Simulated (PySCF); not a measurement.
Gas-phase reaction: 2 Al(OH)₃ = Al₂O + 3 H₂ + 5 O

Method: PySCF energies (xtb for GFN2) plus ideal-gas RRHO corrections (1 bar). S°(298 K) at PBE0/def2-TZVP differs from the NASA 1993 table for Al₂O (+6 J/mol/K); whether the harmonic model or the table's entry is off was not settled. † marks an energy on the PBE0/def2-TZVP geometry and frequencies; other levels use their own. 6-31G* has spherical d functions here. Open shells (unrestricted): O (multiplicity 3, electronic degeneracy 9); the rest are closed-shell singlets. GFN2 has no spin-polarisation term. Spin-orbit splitting is ignored; it lowers the true energy and changes the entropy of O. B3LYP is the form with VWN-RPA correlation. Al(OH)₃: computed as isolated molecules; such fragments, hydroxides, amides, oligomers or adducts are transient or little studied in the gas. The harmonic model lacks anharmonicity and excited electronic states, which grow with temperature; levels with a mode under 35 cm⁻¹ are left out. Soft modes under 120 cm⁻¹ make the harmonic entropy rough for Al₂O.

ΔH° and ΔS° at 298 K: B3LYP/6-31G* 2787 kJ, 850 J/K; BLYP/def2-TZVP† 2978 kJ, 850 J/K; GFN2-xTB 4968 kJ, 835 J/K; HF/6-31G* 1781 kJ, 856 J/K; M06-2X/def2-TZVP† 3050 kJ, 850 J/K.

**Question.** With the heat capacities included, give log10 K (1 bar) at 1000, 1400, 1800, 2000, 2500 K from B3LYP/6-31G*, BLYP/def2-TZVP†, GFN2-xTB, HF/6-31G*, M06-2X/def2-TZVP†.

**Answer.** 
```
T (K)  B3LYP/6-31G*  BLYP/def2-TZVP†  GFN2-xTB  HF/6-31G*  M06-2X/def2-TZVP†
-----  ------------  ---------------  --------  ---------  -----------------
1000         -100.5           -110.5    -215.3      -47.6             -114.2
1400          -58.8            -65.9    -141.1      -20.9              -68.6
1800          -35.6            -41.2    -100.0       -6.1              -43.3
2000          -27.6            -32.6     -85.6       -0.9              -34.5
2500          -13.1            -17.1     -59.7        8.4              -18.6
```
